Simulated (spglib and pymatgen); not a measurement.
Film: ErCoC, P4₂/mmc (No. 131), a = b = 3.6086 Å, c = 6.7534 Å, α = β = γ = 90.00°.

Substrate: Al2O3, R-3c, hexagonal axes (No. 167), a = b = 4.8050 Å, c = 13.1162 Å, α = β = 90.00°, γ = 120.00°; face (100).

**Question.** Find a small coincidence cell for low-index faces of ErCoC on Al2O3 (100), and its misfit.

**Answer.** One answer among several that fit: lattice matching after Zur and McGill, cells up to 250 Å², about 3 % in length and 1 % in angle, strain as put on the film; geometry alone, chemistry at the interface ignored.

```tsv
film face	film meshes	substrate meshes	area (Å²)	side 1 (Å)	side 2 (Å)	angle (°)	strain 1 (%)	strain 2 (%)
(001)	none	–	–	–	–	–	–	–
(100)	8	3	189.1	13.12	14.42	90.0	-2.9	-0.1
(110)	none	–	–	–	–	–	–	–
(101)	none	–	–	–	–	–	–	–
```

Al2O3: Structure: Materials Project mp-1143, relaxed with DFT.

Coordinates from mp-8475 of the Materials Project (computed, not measured). (spglib and pymatgen; tolerance 0.01 Å.)
